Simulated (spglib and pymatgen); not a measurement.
```cif
data_Co2Ni2O12Sm4
_chemical_formula_sum 'Sm4 Co2 Ni2 O12'
_space_group_name_H-M_alt 'P21/c'
_space_group_IT_number 14
_space_group_name_Hall '-P 2ybc'
_cell_length_a 5.34635
_cell_length_b 5.61115
_cell_length_c 9.32457
_cell_angle_alpha 90.000
_cell_angle_beta 124.479
_cell_angle_gamma 90.000
loop_
_space_group_symop_operation_xyz
  'x, y, z'
  '-x, -y, -z'
  '-x, y+1/2, -z+1/2'
  'x, -y+1/2, z+1/2'
loop_
_atom_site_label
_atom_site_type_symbol
_atom_site_symmetry_multiplicity
_atom_site_Wyckoff_symbol
_atom_site_fract_x
_atom_site_fract_y
_atom_site_fract_z
_atom_site_occupancy
Sm1 Sm 4 e 0.26682 0.06536 0.25175 1
Co1 Co 2 b 0.50000 0.50000 0.50000 1
Ni1 Ni 2 c 0.00000 0.00000 0.50000 1
O1 O 4 e 0.15774 0.47340 0.25097 1
O2 O 4 e 0.26154 0.80739 0.04654 1
O3 O 4 e 0.35012 0.29751 0.04993 1
```

What layers does a cut along (100) meet, and what is the surface unit cell?

Surface mesh 5.611 Å × 9.325 Å, angle 90.0°, area 52.32 Å². The stacking repeats (up to a lateral shift) every 4.407 Å. Layers (atoms within 0.1 Å grouped), per mesh:

```json
[
 {"layer": "1", "height (Å)": "0.00", "atoms": "O2", "gap to next (Å)": "0.47"},
 {"layer": "2", "height (Å)": "0.47", "atoms": "O2 Sm2", "gap to next (Å)": "0.38"},
 {"layer": "3", "height (Å)": "0.85", "atoms": "O2", "gap to next (Å)": "0.66"},
 {"layer": "4", "height (Å)": "1.51", "atoms": "Co2", "gap to next (Å)": "0.66"},
 {"layer": "5", "height (Å)": "2.17", "atoms": "O2", "gap to next (Å)": "0.38"},
 {"layer": "6", "height (Å)": "2.55", "atoms": "Sm2 O2", "gap to next (Å)": "0.47"},
 {"layer": "7", "height (Å)": "3.02", "atoms": "O2", "gap to next (Å)": "0.70"},
 {"layer": "8", "height (Å)": "3.71", "atoms": "Ni2", "gap to next (Å)": "0.70"}
]
```

The structure is the DFT-relaxed one (GGA, GGA+U or r2SCAN) of Materials Project entry mp-1219319. By spglib and pymatgen, symprec 0.01 Å.
